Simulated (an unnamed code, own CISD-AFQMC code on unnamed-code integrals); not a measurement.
HClOSi, SMILES `O[Si]Cl` (excited triplet; H–O–Si–Cl torsion 91°) (charge 0, multiplicity 3). This triplet is an excited state, 2.64 eV above the relaxed singlet at the level frozen-core CCSD(T)/cc-pVTZ // PBE0-D3(BJ)/def2-TZVP (unnamed code).

Cartesian coordinates (Å):
```xyz
4

O     -1.0272     0.0717     0.3517
Si     0.3774     0.7194    -0.2210
Cl     2.1395    -0.2807     0.1272
H     -1.4897    -0.5104    -0.2579
```
Charge 0, spin multiplicity 3.

Frozen-core correlation energies in cc-pVDZ at a geometry from PBE0-D3(BJ)/def2-TZVP, on an HF energy of -823.87843 Ha (<S^2> = 2.01). Wave-function levels are from the unnamed code, the walk from an own CISD-AFQMC code on the unnamed code integrals (time step 0.005/Ha, trial state from CCSD amplitudes, largest double 0.03).

| level | correlation energy (mHa) |
|---|---|
| MP2 | -379.2 |
| CCSD | -402.1 |
| CCSD(T) | -411.5 |
| CCSDT(Q) | -413.5 |

### Question
What correlation energy does phaseless AFQMC give, and where does it lie among these levels?

### Answer
-413.2 ± 0.4 mHa (one standard error). AFQMC minus each level: MP2 -34.0 mHa, CCSD -11.2 mHa, CCSD(T) -1.7 mHa, CCSDT(Q) +0.3 mHa.
